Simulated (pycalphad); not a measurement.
Effect of Ti content in W-Ti

All values are pycalphad results on the COST 507 light-alloy database (1999) (1 atm), not direct measurements. No gas phase is included, though pure Ti would boil below 3656 K. These are 1990s assessments: newer ones move some temperatures and phases. Amounts are mole fractions of atoms. Kinetics are ignored, which matters at the lower temperatures.

```csv
alloy,liquidus (K),first solid,solidus (K),phases at 750 K
W-0.6713Ti (wt.%),3656,bcc,3552,bcc 1.00
W-2.842Ti (wt.%),3552,bcc,3140,bcc 1.00
W-6.183Ti (wt.%),3436,bcc,2703,bcc 1.00
W-15Ti (wt.%),3242,bcc,2371,"bcc 0.76, hcp 0.24"
```
